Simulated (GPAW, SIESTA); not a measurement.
A SIESTA input for a relaxation of cell and atoms of Li2S (P1, 3 atoms in the cell) (DFT, GGA PBE, numerical atomic orbitals TZP, PseudoDojo PBE standard norm-conserving potentials (rewritten from UPF to PSML)):

```
# files in the folder: Li.psml S.psml (PseudoDojo PBE standard)
SystemName  Li2S
SystemLabel siesta

NumberOfAtoms                3
NumberOfSpecies              2
%block ChemicalSpeciesLabel
  1 3 Li
  2 16 S
%endblock ChemicalSpeciesLabel
LatticeConstant              1.0 Ang
%block LatticeVectors
     0.000000000    2.860000000    2.860000000
     2.860000000    0.000000000    2.860000000
     2.860000000    2.860000000    0.000000000
%endblock LatticeVectors
AtomicCoordinatesFormat      Bohr
%block AtomicCoordinatesAndAtomicSpecies
     2.565701266    2.747404480    2.517275900  1
     8.042923603    7.892259103    8.058267310  1
     0.200608563    0.169569849    0.233690222  2
%endblock AtomicCoordinatesAndAtomicSpecies

XC.functional                GGA
XC.authors                   PBE
PAO.BasisSize                TZP
PAO.EnergyShift              0.01 Ry
PAO.Polarization.NonPerturbative true
MeshCutoff                   300 Ry
%block kgrid.MonkhorstPack
    5   0   0  0.0
    0   5   0  0.0
    0   0   5  0.0
%endblock kgrid.MonkhorstPack
OccupationFunction           FD
ElectronicTemperature        20.0 meV

MaxSCFIterations             150
SCF.Mixer.Method             Broyden
SCF.Mixer.Weight             0.1
SCF.Mixer.History            6
SCF.DM.Tolerance             1.0E-05
Diag.ParallelOverK           true
MD.TypeOfRun                 CG
MD.Steps                     40
MD.MaxForceTol               0.02 eV/Ang
MD.VariableCell              true
MD.MaxStressTol              0.05 GPa
WriteForces                  true
```

Question: Write the same calculation as an input for GPAW.

Answer: One input that does it (others would too):

```python
from ase import Atoms
from ase.filters import FrechetCellFilter
from ase.optimize import BFGS
from ase.units import GPa
from gpaw import GPAW

atoms = Atoms(['Li', 'Li', 'S'],
              cell=[[0.000000, 2.860000, 2.860000],
                    [2.860000, 0.000000, 2.860000],
                    [2.860000, 2.860000, 0.000000]],
              positions=[[1.357711, 1.453864, 1.332085],
                         [4.256132, 4.176404, 4.264251],
                         [0.106157, 0.089732, 0.123664]],
              pbc=True)

calc = GPAW(mode={'name': 'pw', 'ecut': 600},
            xc='PBE',
            kpts=(5, 5, 5),
            occupations={'name': 'fermi-dirac', 'width': 0.02},
            nbands=-8,
            convergence={'forces': 0.001, 'density': 1e-05, 'bands': -6},
            symmetry={'symmorphic': False, 'tolerance': 0.0005},
            maxiter=120,
            txt='-')

atoms.calc = calc

target = FrechetCellFilter(atoms)

opt = BFGS(target, logfile='-')
converged = opt.run(fmax=0.02, steps=40)
print('Relaxation converged:', converged)
print('Cell:', atoms.cell.cellpar().round(4))
print(atoms.get_scaled_positions().round(5))

energy = atoms.get_potential_energy()
print('Energy (eV):', round(energy, 6))
forces = atoms.get_forces()
print('Forces (eV/Ang):')
print(forces.round(5))
stress = atoms.get_stress()
print('Stress (GPa, Voigt):', (stress / GPa).round(4))
```

Basis, cutoffs, solver keys and any potentials are the target program's own. This input uses DFT PBE, plane waves, GPAW PAW datasets PBE (gpaw-data 1.0.1).

The starting cell has typed, rounded lattice constants, without a prior relaxation at this level. Its atoms were displaced at random from the sites of space group no. 225.
